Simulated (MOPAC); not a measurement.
Input file for MOPAC: PM6 on SiGe, 2S+1 = 3, a spin state set in the input, which need not be the lowest, a point of a bond scan (R = 2.389 Å).

```
PM6 1SCF PRECISE CHARGE=0 UHF MS=1 THREADS=1
GeSi

Si     0.00000000 1     0.00000000 1     0.00000000 1
Ge     0.00000000 1     0.00000000 1     2.38852100 1
```

Program output:

```
*******************************************************************************
 **                                                                           **
 **                              MOPAC v23.2.5                                **
 **                                                                           **
 *******************************************************************************
 ** MOPAC's Digital Object Identifier: https://doi.org/10.5281/zenodo.6511958 **
 **                                                                           **
 ** Please cite the open-source release paper for use of this MOPAC version:  **
 ** J. E. Moussa and J. J. P. Stewart (2026)                                  **
 ** MOPAC: An open-source semiempirical molecular orbital program             **
 ** J. Open Source Softw., 11(119), 8025, https://doi.org/10.21105/joss.08025 **
 *******************************************************************************

                              PM6 CALCULATION RESULTS

 *******************************************************************************
 *  PM6        - The PM6 Hamiltonian to be used
 *  UHF        - UNRESTRICTED HARTREE-FOCK CALCULATION
 *
 *
 *
 *                 CHARGE ON SYSTEM = 0
 *
 *
 *
 *  MS=        - IN MECI, MAGNETIC COMPONENT OF SPIN =  1.0
 *  PRECISE    - TIGHTER CRITERIA TO BE USED
 *  1SCF       - DO 1 SCF AND THEN STOP
 *  THREADS=1  - MULTI-THREADING NOT USED
 *  T=         - A TIME OF 172800.0 SECONDS REQUESTED
 *  DUMP=N     - RESTART FILE WRITTEN EVERY 7200.0 SECONDS REQUESTED
 *******************************************************************************
PM6 1SCF PRECISE CHARGE=0 UHF MS=1 THREADS=1
 GeSi

   ATOM   CHEMICAL          X               Y               Z
  NUMBER   SYMBOL      (ANGSTROMS)     (ANGSTROMS)     (ANGSTROMS)

     1      Si          0.00000000  *   0.00000000  *   0.00000000  *
     2      Ge          0.00000000  *   0.00000000  *   2.38852100  *



          CARTESIAN COORDINATES

    NO.       ATOM           X           Y           Z

     1        Si          0.0000      0.0000      0.0000
     2        Ge          0.0000      0.0000      2.3885

 General Reference for PM6:
 "Optimization of Parameters for Semiempirical Methods V: Modification of NDDO Approximations
 and Application to 70 Elements", J. J. P. Stewart, J. Mol. Mod., 13, 1173-1213 (2007)
 URL: https://link.springer.com/article/10.1007/s00894-007-0233-4

           Empirical Formula: Si Ge  =     2 atoms



      MOLECULAR POINT GROUP   :   C*v


          UHF CALCULATION, NO. OF ALPHA ELECTRONS =    5
                           NO. OF BETA  ELECTRONS =    3

 -------------------------------------------------------------------------------
 PM6 1SCF PRECISE CHARGE=0 UHF MS=1 THREADS=1
 GeSi



     1SCF WAS SPECIFIED, SO BFGS WAS NOT USED
     SCF FIELD WAS ACHIEVED


                              PM6 CALCULATION
                                                       MOPAC v23.2.5 Linux




          FINAL HEAT OF FORMATION =        351.34960 KCAL/MOL =    1470.04672 KJ/MOL


          COSMO AREA              =        112.17 SQUARE ANGSTROMS
          COSMO VOLUME            =        104.74 CUBIC ANGSTROMS

          IONIZATION POTENTIAL    =          7.235745 EV
          ALPHA SOMO LUMO (EV)    =         -7.632 -2.355
          BETA  SOMO LUMO (EV)    =         -7.236 -2.758
          NO. OF ALPHA ELECTRONS  =          5
          NO. OF BETA  ELECTRONS  =          3
          MOLECULAR WEIGHT        =        100.6755         POINT GROUP:  C*v

          MOLECULAR DIMENSIONS (Angstroms)

            Atom       Atom       Distance
           Ge     2   Si     1     2.38852
           Ge     2   Si     1     0.00000
           Si     1   Ge     2     0.00000


          SCF CALCULATIONS        =          1





   ATOM   CHEMICAL          X               Y               Z
  NUMBER   SYMBOL      (ANGSTROMS)     (ANGSTROMS)     (ANGSTROMS)

     1      Si          0.00000000  *   0.00000000  *   0.00000000  *
     2      Ge          0.00000000  *   0.00000000  *   2.38852100  *

                             CARTESIAN COORDINATES

   1   Si        0.000000000     0.000000000     0.000000000
   2   Ge        0.000000000     0.000000000     2.388521000


           Empirical Formula: Si Ge  =     2 atoms



      MOLECULAR POINT GROUP   :   C*v


          ALPHA EIGENVALUES
 -16.47645 -12.42160  -7.81197  -7.69727  -7.63175  -2.35500  -2.00438  -0.63048
   2.09476   2.15653   2.21032   2.36831   2.64482


           BETA EIGENVALUES
 -16.32912 -11.66437  -7.23575  -2.75760  -2.07389  -1.18411  -1.10405  -0.37450
   2.06141   2.06157   2.22539   2.24590   2.61637


              NET ATOMIC CHARGES AND DIPOLE CONTRIBUTIONS

  ATOM NO.   TYPE          CHARGE      No. of ELECS.   s-Pop       p-Pop       d-Pop
    1         Si           0.057411        3.9426     1.90974     1.97879     0.05406
    2         Ge          -0.057411        4.0574     1.62828     2.42913
 DIPOLE           X         Y         Z       TOTAL
 POINT-CHG.     0.000     0.000    -0.659     0.659
 HYBRID         0.000    -0.000    -0.647     0.647
 SUM            0.000    -0.000    -1.306     1.306


          ATOMIC ORBITAL ELECTRON POPULATIONS

     Atom    s        px        py        pz      x^2-y^2     xz        z^2       yz        xy
    1 Si   1.90974   1.09044   0.26220   0.62615   0.00005   0.01204   0.02964   0.01233   0.00000
    2 Ge   1.62828   0.89753   0.72546   0.80614


                    (SZ)    =    1.000000
                    (S**2)  =    2.566066


          ATOMIC ORBITAL SPIN POPULATIONS

    Atom   Total    s     px     py     pz   x^2-y^2  xz     z^2    yz     xy
         Atomic
    1 Si -0.2262  0.010 -0.742  0.262  0.214 -0.000  0.011  0.006  0.012 -0.000
    2 Ge  2.2262  0.071  0.730  0.725  0.700

 **********************
 *                    *
 * JOB ENDED NORMALLY *
 *                    *
 **********************




 == MOPAC DONE ==
```

The run finished. Its determinant has ⟨S²⟩ = 2.57, a mixture of spin states.

Cost: about 0.020 core-seconds (a rough figure).
